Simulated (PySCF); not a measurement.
Gas-phase reaction: 4 H2SiNH = Si(NH2)4 + 3 Si + 4 H

Energies from PySCF (xtb for GFN2), thermal terms from the rigid-rotor harmonic-oscillator model, ideal gas at 1 bar. † marks an energy on the PBE0/def2-TZVP geometry and frequencies; other levels use their own. CCSD(T) freezes the core. 6-31G* has spherical d functions here. Open shells (unrestricted): Si (multiplicity 3, electronic degeneracy 9), H (multiplicity 2); the rest are closed-shell singlets. GFN2 has no spin-polarisation term. Spin-orbit splitting is ignored; it lowers the true energy and changes the entropy of Si. B3LYP is the form with VWN-RPA correlation. H2SiNH, Si(NH2)4: computed as isolated molecules; such fragments, hydroxides, amides, oligomers or adducts are transient or little studied in the gas. CCSD(T) isn't extrapolated to the basis-set limit. The harmonic model lacks anharmonicity and excited electronic states, which grow with temperature; levels with a mode under 35 cm⁻¹ are left out. Internal rotation in Si(NH2)4 is treated as a harmonic vibration of one conformer, which makes the entropy rough. Warning, large T1 diagnostic: H2SiNH (CCSD(T)/def2-SVP†).

```csv
level,"ΔE electronic, kJ","ΔH°(298 K), kJ","ΔS°(298 K), J/K","ΔG°(1000 K), kJ"
B3LYP/def2-TZVP†,1233,1226,318,876
CCSD(T)/def2-SVP†,1088,1082,318,732
GFN2-xTB,2233,2223,326,1868
HF/6-31G*,591,577,318,225
HF/def2-TZVP†,653,646,318,296
M06-2X/def2-TZVP†,1161,1154,318,804
PBE/def2-SVP,1203,1197,321,844
PBE0/def2-TZVP,1138,1131,318,782
ωB97M-V/def2-TZVP†,1199,1192,318,842
```
ΔH° is lowest at HF/6-31G* and highest at GFN2-xTB. No reference value is set beside these.
